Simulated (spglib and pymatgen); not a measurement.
Space group Pnma (No. 62); a = 9.823 Å, b = 7.376 Å, c = 12.950 Å, α = 90.00°, β = 90.00°, γ = 90.00°

| atom | site | symmetry | x | y | z |
|---|---|---|---|---|---|
| Cs | 4c | .m. | 0.3605 | 0.2500 | 0.0979 |
| Cs | 4c | .m. | 0.0209 | 0.2500 | 0.8261 |
| Co | 4c | .m. | 0.2651 | 0.2500 | 0.4221 |
| Cl | 4c | .m. | 0.4931 | 0.2500 | 0.4012 |
| Cl | 4c | .m. | 0.1880 | 0.2500 | 0.5863 |
| Cl | 8d | 1 | 0.1767 | 0.0016 | 0.3476 |

### Question
Do the factor-group analysis of the Γ-point phonons.

### Answer
Point group mmm, 28 atoms in the primitive cell, 84 modes. Γ = 13Ag + 8B1g + 13B2g + 8B3g + 8Au + 13B1u + 8B2u + 13B3u. Acoustic: B1u + B2u + B3u. IR active: 12B1u + 7B2u + 12B3u. Raman active: 13Ag + 8B1g + 13B2g + 8B3g. Silent: 8Au. (Labels as in phonopy's character tables, standard setting.)

Coordinates from mp-1193242 of the Materials Project (computed, not measured). Worked out with spglib and pymatgen to 0.01 Å.
